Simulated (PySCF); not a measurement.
Gas-phase reaction: 4 CH2CF2 + 4 H2 ⇌ C2HF5 + 3 C2H5F

Energies from PySCF, thermal terms from the rigid-rotor harmonic-oscillator model, ideal gas at 1 bar. † marks an energy on the PBE0/def2-TZVP geometry and frequencies; other levels use their own. MP2 and CCSD(T) freeze the core. 6-31G* has spherical d functions here. All species are closed-shell singlets. MP2 isn't extrapolated to the basis-set limit; its ΔH°(298 K) is -563.6 kJ in def2-SVP and -544.8 kJ in def2-TZVPP. CCSD(T) isn't extrapolated to the basis-set limit. The harmonic model lacks anharmonicity and excited electronic states, which grow with temperature; levels with a mode under 35 cm⁻¹ are left out. Internal rotation in C2HF5, C2H5F is treated as a harmonic vibration of one conformer, which makes the entropy rough.

| level | ΔE electronic, kJ | ΔH°(298 K), kJ | ΔS°(298 K), J/K | ΔG°(1800 K), kJ |
|---|---|---|---|---|
| CCSD(T)/def2-SVP† | -667 | -552 | -456 | 343 |
| HF/6-31G* | -736 | -608 | -456 | 296 |
| HF/def2-TZVP† | -671 | -556 | -456 | 339 |
| MP2/def2-SVP† | -679 | -564 | -456 | 331 |
| PBE/def2-SVP | -615 | -504 | -458 | 392 |
| PBE/def2-TZVP† | -597 | -482 | -456 | 413 |
| PBE0/def2-TZVP | -666 | -551 | -456 | 344 |
| r2SCAN/def2-TZVP† | -626 | -511 | -456 | 384 |
| LDA/def2-TZVP† | -699 | -583 | -456 | 312 |
| ωB97X-V/def2-TZVP† | -681 | -566 | -456 | 329 |
ΔH° is lowest at HF/6-31G* and highest at PBE/def2-TZVP†. No reference value is set beside these.
